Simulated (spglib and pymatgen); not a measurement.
## Ag₂S in P2₁/c

Space group P2₁/c (No. 14); a = 4.361 Å, b = 7.402 Å, c = 8.150 Å, α = γ = 90.00°, β = 110.39°

| atom | site | symmetry | x | y | z |
|---|---|---|---|---|---|
| Ag | 4e | 1 | 0.5225 | 0.0088 | 0.2936 |
| Ag | 4e | 1 | 0.1447 | 0.3070 | 0.4429 |
| S | 4e | 1 | 0.7397 | 0.2367 | 0.1405 |

Task: What layers does a cut along (100) meet, and what is the surface unit cell?

Result: Surface mesh 7.402 Å × 8.150 Å, angle 90.0°, area 60.32 Å². The stacking repeats (up to a lateral shift) every 4.088 Å. Layers (atoms within 0.1 Å grouped), per mesh:

```csv
layer,height (Å),atoms,gap to next (Å)
1,0.00,Ag2,0.47
2,0.47,S2,0.89
3,1.36,Ag2,0.18
4,1.54,Ag2,0.89
5,2.43,S2,0.47
6,2.91,Ag2,1.18
```

The structure is the DFT-relaxed one (GGA, GGA+U or r2SCAN) of Materials Project entry mp-610517. (spglib and pymatgen; tolerance 0.01 Å.)
